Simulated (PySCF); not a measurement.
Gas-phase reaction: InCl₃.NH₃ + H₂ ⇌ InHCl₂ + HCl + NH₃

Method: PySCF energies plus ideal-gas RRHO corrections (1 bar). † marks an energy on the PBE0/def2-TZVP geometry and frequencies. CCSD(T) freezes the core. All species are closed-shell singlets. B3LYP is the form with VWN-RPA correlation. In: scalar-relativistic def2 core potential, no spin-orbit coupling. Adducts (InCl₃.NH₃) have no counterpoise correction, and HF, PBE, BLYP, B3LYP and PBE0 lack dispersion. InCl₃.NH₃, InHCl₂: computed as isolated molecules; such fragments, hydroxides, amides, oligomers or adducts are transient or little studied in the gas. CCSD(T) isn't extrapolated to the basis-set limit.

B3LYP/def2-TZVP† gives ΔH°(298 K) = 178 kJ.

**Question.** What do PBE0/def2-QZVP†, CCSD(T)/def2-SVP†, BLYP/def2-TZVP† give?

**Answer.** PBE0/def2-QZVP†: 182 kJ; CCSD(T)/def2-SVP†: 218 kJ; BLYP/def2-TZVP†: 167 kJ. For scale, ΔH°(298 K) is 178 kJ at this level, 203 kJ at ωB97M-V/def2-TZVP†, and runs from 167 to 232 kJ over the 16 levels computed.
